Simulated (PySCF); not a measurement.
Be(GeH3)2 (BeGe2H6), SMILES [GeH3][Be][GeH3]. Atoms are numbered in the order given.

```xyz
9

Be     0.0000     0.0000     0.0000
Ge     0.0000     0.0000    -2.2114
H      1.4260    -0.0372    -2.8057
H     -0.7452    -1.2164    -2.8057
H     -0.6808     1.2535    -2.8057
Ge     0.0000     0.0000     2.2114
H      1.4260     0.0372     2.8057
H     -0.7452     1.2164     2.8057
H     -0.6808    -1.2535     2.8057
```

Geometry optimised at PBE0-D3(BJ)/def2-SVP. The structure was generated by enumeration; whether it is a known compound was not checked.

Level of theory: PySCF with PBE0-D3(BJ)/def2-SVP.

Frequencies are harmonic and unscaled.

A small imaginary wavenumber (i) marks a very flat motion, where grid noise or a shallow saddle decides the sign.

Modes within 1.5 cm⁻¹ of each other (mostly degenerate sets) share a row, with their intensities summed.

Computed harmonic wavenumbers and intensities:
```json
[
 {"mode": "1", "ν (cm⁻¹)": "25i", "IR (km/mol)": "0.0", "moving atoms (share of kinetic energy)": "H 100 %"},
 {"mode": "2–3", "ν (cm⁻¹)": "136", "IR (km/mol)": "33.2", "moving atoms (share of kinetic energy)": "Be 64 %, H 34 %"},
 {"mode": "4", "ν (cm⁻¹)": "178", "IR (km/mol)": "0.0", "moving atoms (share of kinetic energy)": "Ge 97 %"},
 {"mode": "5–6", "ν (cm⁻¹)": "363", "IR (km/mol)": "0.0", "moving atoms (share of kinetic energy)": "H 95 %"},
 {"mode": "7–8", "ν (cm⁻¹)": "469", "IR (km/mol)": "9.2", "moving atoms (share of kinetic energy)": "H 65 %, Be 30 %"},
 {"mode": "9", "ν (cm⁻¹)": "760", "IR (km/mol)": "1.1", "moving atoms (share of kinetic energy)": "Be 83 %, H 9 %, Ge 8 %"},
 {"mode": "10", "ν (cm⁻¹)": "792", "IR (km/mol)": "382.0", "moving atoms (share of kinetic energy)": "H 87 %, Be 12 %"},
 {"mode": "11", "ν (cm⁻¹)": "813", "IR (km/mol)": "0.0", "moving atoms (share of kinetic energy)": "H 97 %"},
 {"mode": "12–13", "ν (cm⁻¹)": "888", "IR (km/mol)": "0.0", "moving atoms (share of kinetic energy)": "H 99 %"},
 {"mode": "14–15", "ν (cm⁻¹)": "893", "IR (km/mol)": "105.1", "moving atoms (share of kinetic energy)": "H 99 %"},
 {"mode": "16", "ν (cm⁻¹)": "2121", "IR (km/mol)": "147.8", "moving atoms (share of kinetic energy)": "H 99 %"},
 {"mode": "17–21", "ν (cm⁻¹)": "2125", "IR (km/mol)": "448.4", "moving atoms (share of kinetic energy)": "H 98 %"}
]
```
